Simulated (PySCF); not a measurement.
Gas-phase reaction: 3 CH → C3H3 (propargyl)

Energies from PySCF, thermal terms from the rigid-rotor harmonic-oscillator model, ideal gas at 1 bar. 'Table' is the NASA 1993 thermochemical table (part measured, part estimated). † marks an energy on the PBE0/def2-TZVP geometry and frequencies; other levels use their own. 6-31G* has spherical d functions here. Open shells (unrestricted): CH (multiplicity 2), C3H3 (propargyl) (multiplicity 2). Spin-orbit splitting is ignored; it lowers the true energy and changes the entropy of CH. B3LYP is the form with VWN-RPA correlation. The table's entry may be an old estimate for CH, C3H3 (propargyl) (not checked at source). Warning, spin contamination: CH (B3LYP/def2-TZVP†, BLYP/def2-TZVP†, M06-2X/def2-TZVP†, PBE/def2-TZVP†, PBE0/def2-QZVP†, r2SCAN/def2-TZVP†, LDA/def2-TZVP†, ωB97M-V/def2-TZVP†, ωB97X-V/def2-TZVP†).

```json
[
 {"level": "table", "ΔH°(298 K), kJ": "-1446.0"},
 {"level": "B3LYP/6-31G*", "ΔH°(298 K), kJ": "-1440.0"},
 {"level": "B3LYP/def2-TZVP†", "ΔH°(298 K), kJ": "-1428.6"},
 {"level": "BLYP/def2-TZVP†", "ΔH°(298 K), kJ": "[?]"},
 {"level": "M06-2X/def2-TZVP†", "ΔH°(298 K), kJ": "-1450.3"},
 {"level": "PBE/def2-TZVP†", "ΔH°(298 K), kJ": "-1522.3"},
 {"level": "PBE0/def2-QZVP†", "ΔH°(298 K), kJ": "[?]"},
 {"level": "r2SCAN/def2-TZVP†", "ΔH°(298 K), kJ": "[?]"},
 {"level": "LDA/def2-TZVP†", "ΔH°(298 K), kJ": "-1719.0"},
 {"level": "ωB97M-V/def2-TZVP†", "ΔH°(298 K), kJ": "-1438.7"},
 {"level": "ωB97X-V/def2-TZVP†", "ΔH°(298 K), kJ": "[?]"}
]
```

**Question.** What belongs in the gaps?

**Answer.** 
- BLYP/def2-TZVP†, ΔH°(298 K), kJ: -1432.6
- PBE0/def2-QZVP†, ΔH°(298 K), kJ: -1482.1
- r2SCAN/def2-TZVP†, ΔH°(298 K), kJ: -1482.1
- ωB97X-V/def2-TZVP†, ΔH°(298 K), kJ: -1431.0
